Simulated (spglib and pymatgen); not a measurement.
```cif
data_Cd4Cu16Tm4
_chemical_formula_sum 'Tm4 Cd4 Cu16'
_space_group_name_H-M_alt 'F-43m'
_space_group_IT_number 216
_space_group_name_Hall 'F -4 2 3'
_cell_length_a 7.09519
_cell_length_b 7.09519
_cell_length_c 7.09519
_cell_angle_alpha 90.000
_cell_angle_beta 90.000
_cell_angle_gamma 90.000
loop_
_atom_site_label
_atom_site_type_symbol
_atom_site_symmetry_multiplicity
_atom_site_Wyckoff_symbol
_atom_site_fract_x
_atom_site_fract_y
_atom_site_fract_z
_atom_site_occupancy
Tm1 Tm 4 a 0.00000 0.00000 0.00000 1
Cd1 Cd 4 d 0.75000 0.75000 0.75000 1
Cu1 Cu 16 e 0.37592 0.37592 0.37592 1
```

What layers does a cut along (001) meet, and what is the surface unit cell?

Surface mesh 5.017 Å × 5.017 Å, angle 90.0°, area 25.17 Å². The stacking repeats (up to a lateral shift) every 3.548 Å. Layers (atoms within 0.1 Å grouped), per mesh:

```json
[
 {"layer": "1", "height (Å)": "0.00", "atoms": "Cu2", "gap to next (Å)": "0.88"},
 {"layer": "2", "height (Å)": "0.88", "atoms": "Tm", "gap to next (Å)": "0.88"},
 {"layer": "3", "height (Å)": "1.76", "atoms": "Cu2", "gap to next (Å)": "0.89"},
 {"layer": "4", "height (Å)": "2.65", "atoms": "Cd", "gap to next (Å)": "0.89"}
]
```

Coordinates from mp-1206022 of the Materials Project (computed, not measured). (spglib and pymatgen; tolerance 0.01 Å.)
